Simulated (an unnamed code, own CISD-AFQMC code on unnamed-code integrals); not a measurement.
HS, SMILES `[SH+]` (lower triplet) (charge 1, multiplicity 3). The linear singlet lies higher and needs more than one determinant, so no gap is given.

Z-matrix (Å, degrees):
```
S
H 1 1.3711
```
Charge +1, spin multiplicity 3.

Frozen-core correlation energies in cc-pVDZ at a geometry from B3LYP-D3(BJ)/def2-TZVP, on an HF energy of -397.75255 Ha (<S^2> = 2.02). Wave-function levels are from the unnamed code, the walk from an own CISD-AFQMC code on the unnamed code integrals (time step 0.005/Ha, trial state from CCSD amplitudes, largest double 0.06).

```tsv
level	correlation energy (mHa)
MP2	-87.9
CCSD	-110.8
CCSD(T)	-112.6
CCSDTQ	-113.2
```

### Question
What correlation energy does phaseless AFQMC give, and where does it lie among these levels?

### Answer
-113.1 ± 0.1 mHa (one standard error). AFQMC minus each level: MP2 -25.2 mHa, CCSD -2.3 mHa, CCSD(T) -0.4 mHa, CCSDTQ +0.1 mHa.
